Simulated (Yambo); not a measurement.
Yambo run on K₂NaCoF₆ (space group Fm-3m, No. 225). The wavefunctions come from this Quantum ESPRESSO step (LDA, PseudoDojo standard norm-conserving files, scalar-relativistic):

```
&CONTROL
  calculation = 'nscf'
  pseudo_dir = './pseudo'
  outdir = './out'
/
&SYSTEM
  ibrav = 0
  nat = 10
  ntyp = 4
  ecutwfc = 96.0
  ecutrho = 384.0
  occupations = 'fixed'
  force_symmorphic = .true.
  nbnd = 224
/
&ELECTRONS
  conv_thr = 1e-08
  diago_full_acc = .true.
  diago_thr_init = 1e-08
/
ATOMIC_SPECIES
F 18.9984 F.upf
Na 22.9898 Na.upf
K 39.0983 K.upf
Co 58.9332 Co.upf
CELL_PARAMETERS angstrom
  0.000000000000   4.141460000000   4.141460000000
  4.141460000000   0.000000000000   4.141460000000
  4.141460000000   4.141460000000   0.000000000000
ATOMIC_POSITIONS crystal
F   0.226190000000   0.226190000000   0.773810000000
F   0.773810000000   0.773810000000   0.226190000000
F   0.773810000000   0.226190000000   0.226190000000
F   0.226190000000   0.773810000000   0.773810000000
F   0.226190000000   0.773810000000   0.226190000000
F   0.773810000000   0.226190000000   0.773810000000
Na   0.500000000000   0.500000000000   0.500000000000
K   0.250000000000   0.250000000000   0.250000000000
K   0.750000000000   0.750000000000   0.750000000000
Co   0.000000000000   0.000000000000   0.000000000000
K_POINTS automatic
2 2 2 0 0 0
```

Yambo input:

```
rim_cut
gw0
dyson
el_el_corr
HF_and_locXC
ppa
em1d
RandQpts= 1000000
RandGvec= 1 Ry
EXXRLvcs= 96 Ry
VXCRLvcs= 384 Ry
Chimod= "HARTREE"
% BndsRnXp
 6 | 221 |
%
NGsBlkXp= 7 Ry
% LongDrXp
 1.0 | 1.0 | 1.0 |
%
PPAPntXp= 27.2114 eV
% GbndRnge
 1 | 221 |
%
GTermKind= "BG"
DysSolver= "n"
ExtendOut
% QPkrange
 1 | 1 | 43 | 44 |
 3 | 3 | 43 | 44 |
%
```

k points by index: 1 = Γ, 3 = X.

Table of the .qp output:

```
#    K-point    Band    Eo [eV]    E [eV]    E-Eo [eV]    Vxc [eV]    Vnlxc [eV]    Sc|Eo [eV]    Sc|E [eV]    dSc/dw|Eo [eV]    Re(Z)    Im(Z)
#
    1    43    -0.127137    -1.448087    -1.320949    -28.75537    -37.41005    6.872795    7.333734    -9.492023    0.741374    -0.003006
    1    44    1.224140    3.576830    2.352690    -28.80446    -21.34367    -4.336148    -5.108108    -8.926967    0.752965    -0.003161
    3    43    0.000000    -1.339912    -1.339912    -29.03854    -37.70639    6.865681    7.327938    -9.385273    0.743541    -0.002384
    3    44    0.880566    3.230698    2.350132    -27.88771    -20.28955    -4.506208    -5.248025    -8.588380    0.760094    -0.002069
```
(The two width columns are left out.) Convergence of these settings isn't established.

Geometry of the Materials Project entry, not relaxed at this level.

The structure is a Materials Project entry; no match was found in the copy of COD used, and its stability was not checked.

The runs are not spin-polarised; magnetic order was not tried.
